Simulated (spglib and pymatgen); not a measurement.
Yb4As2O in I4/mmm

```cif
data_As4O2Yb8
_chemical_formula_sum 'Yb8 As4 O2'
_space_group_name_H-M_alt 'I4/mmm'
_space_group_IT_number 139
_space_group_name_Hall '-I 4 2'
_cell_length_a 4.51551
_cell_length_b 4.51551
_cell_length_c 15.30960
_cell_angle_alpha 90.000
_cell_angle_beta 90.000
_cell_angle_gamma 90.000
loop_
_atom_site_label
_atom_site_type_symbol
_atom_site_symmetry_multiplicity
_atom_site_Wyckoff_symbol
_atom_site_fract_x
_atom_site_fract_y
_atom_site_fract_z
_atom_site_occupancy
Yb1 Yb 4 e 0.00000 0.00000 0.16898 1
Yb2 Yb 4 c 0.00000 0.50000 0.00000 1
As1 As 4 e 0.00000 0.00000 0.36308 1
O1 O 2 a 0.00000 0.00000 0.00000 1
```

Question: What layers does a cut along (001) meet, and what is the surface unit cell?

Answer: Surface mesh 4.516 Å × 4.516 Å, angle 90.0°, area 20.39 Å². The stacking repeats (up to a lateral shift) every 7.655 Å. Layers (atoms within 0.1 Å grouped), per mesh:

| layer | height (Å) | atoms | gap to next (Å) |
|---|---|---|---|
| 1 | 0.00 | Yb | 0.49 |
| 2 | 0.49 | As | 2.10 |
| 3 | 2.59 | O Yb2 | 2.10 |
| 4 | 4.68 | As | 0.49 |
| 5 | 5.17 | Yb | 2.48 |

Structure: Materials Project mp-9799, relaxed with DFT. Analysis: spglib and pymatgen, 0.01 Å.
